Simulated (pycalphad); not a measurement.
All values are pycalphad results on the COST 507 light-alloy database (1999) (1 atm), not direct measurements. These are 1990s assessments: newer ones move some temperatures and phases. Kinetics are ignored, which matters at the lower temperatures.

Q: How does the equilibrium phase assembly of Al-0.21Fe-4.31Mn (at.%) change on cooling from 1850 K to 500 K?

A: 
```csv
T (K),phases above,phases below
1064.1,LIQUID,AL4MN + LIQUID
991.9,AL4MN + LIQUID,AL4MN + AL6MN + LIQUID
985.6,AL4MN + AL6MN + LIQUID,AL6MN + LIQUID
931.0,AL6MN + LIQUID,AL6MN + FCC_A1
651.6,AL6MN + FCC_A1,AL12MN + AL6MN + FCC_A1
```
Changes were sought between steps of 75 K, so a narrower field can be missed.

Database names, with the compositions (at.%) that they take in these runs: AL4MN: Al 80 Mn 19 Fe 1; AL6MN: Al 86 Mn 13 Fe 1; AL12MN: Al 92 Mn 8. FCC_A1 is fcc.
